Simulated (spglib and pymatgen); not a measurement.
Simulated powder pattern, Cu Kα1, λ = 1.54056 Å (kinematic, ideal powder, no thermal factors, no anomalous dispersion; the 14 strongest lines at most, above 1 %, up to 2θ = 90°):

```json
[
 {"2θ (°)": "26.33", "I/Imax (%)": "15"},
 {"2θ (°)": "31.83", "I/Imax (%)": "18"},
 {"2θ (°)": "33.83", "I/Imax (%)": "100"},
 {"2θ (°)": "35.42", "I/Imax (%)": "31"},
 {"2θ (°)": "38.16", "I/Imax (%)": "15"},
 {"2θ (°)": "38.36", "I/Imax (%)": "14"},
 {"2θ (°)": "39.91", "I/Imax (%)": "42"},
 {"2θ (°)": "42.68", "I/Imax (%)": "25"},
 {"2θ (°)": "56.63", "I/Imax (%)": "16"},
 {"2θ (°)": "58.00", "I/Imax (%)": "11"},
 {"2θ (°)": "59.06", "I/Imax (%)": "12"},
 {"2θ (°)": "68.06", "I/Imax (%)": "23"},
 {"2θ (°)": "72.48", "I/Imax (%)": "11"},
 {"2θ (°)": "75.56", "I/Imax (%)": "12"}
]
```

Q: Pick the candidate that matches the pattern.
(A) Pr2Ni2Sn, Immm (No. 71), a = 4.3683 Å, b = 5.7419 Å, c = 8.6742 Å, α = β = γ = 90.00°
(B) GdSnAu, P6₃mc (No. 186), a = b = 4.6978 Å, c = 7.5158 Å, α = β = 90.00°, γ = 120.00°
(C) Gd2Ni2Sn, Immm (No. 71), a = 4.2339 Å, b = 5.6190 Å, c = 8.5084 Å, α = β = γ = 90.00°
(D) Gd(Sn3Ru2)2, I-42m (No. 121), a = b = 6.8819 Å, c = 9.8157 Å, α = β = γ = 90.00°

A: C, Gd2Ni2Sn, Immm (No. 71), a = 4.2339 Å, b = 5.6190 Å, c = 8.5084 Å, α = β = γ = 90.00°

Other candidates: Pr2Ni2Sn, DFT-relaxed, Materials Project mp-1068489; GdSnAu, DFT-relaxed, Materials Project mp-20434; Gd(Sn3Ru2)2, DFT-relaxed, Materials Project mp-21869.

Structure: Materials Project mp-1206945, relaxed with DFT. Analysis: spglib and pymatgen, 0.01 Å.
